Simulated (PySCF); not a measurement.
Tautomers of CC(=O)CC#N. All species are isolated molecules in the gas phase. One relaxed conformer stands for each flexible species; it need not be the lowest. Strings in code marks are SMILES.

The four lowest singlet excitations (Tamm–Dancoff). These are CAM-B3LYP-D3(BJ)/def2-TZVP in PySCF values and carry that method's errors. Excitations are Tamm–Dancoff values on a coarser integration grid. The basis has no diffuse functions, so Rydberg states are missing or too high.

| state | energy (eV) | wavelength (nm) | oscillator strength |
|---|---|---|---|
| S1 | 6.25 | 198 | 0.000 |
| S2 | 6.37 | 195 | 0.485 |
| S3 | 7.10 | 175 | 0.001 |
| S4 | 7.35 | 169 | 0.000 |

Question: Name which member gives these states.
(A) `C=C(O)CC#N`
(B) `C/C(O)=C/C#N`
(C) `C/C(O)=C\C#N`

Answer: B, `C/C(O)=C/C#N`
